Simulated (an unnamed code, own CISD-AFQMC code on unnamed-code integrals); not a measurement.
HO, SMILES `[OH+]` (lower triplet) (charge 1, multiplicity 3). The linear singlet lies higher and needs more than one determinant, so no gap is given.

Cartesian coordinates (Å):
SMILES: [OH+]
```xyz
2

O      0.5203     0.0000     0.0000
H     -0.5203     0.0000     0.0000
```
Charge +1, spin multiplicity 3.

Frozen-core correlation energies in cc-pVTZ at a geometry from B3LYP-D3(BJ)/def2-TZVP, on an HF energy of -75.00337 Ha (<S^2> = 2.01). Wave-function levels are from the unnamed code, the walk from an own CISD-AFQMC code on the unnamed code integrals (time step 0.005/Ha, trial state from CCSD amplitudes, largest double 0.03).

| level | correlation energy (mHa) |
|---|---|
| MP2 | -144.4 |
| CCSD | -162.7 |
| CCSD(T) | -165.8 |
| CCSDT(Q) | -166.2 |

### Question
What correlation energy does phaseless AFQMC give, and where does it lie among these levels?

### Answer
-166.0 ± 0.1 mHa (one standard error). AFQMC minus each level: MP2 -21.6 mHa, CCSD -3.4 mHa, CCSD(T) -0.2 mHa, CCSDT(Q) +0.2 mHa.
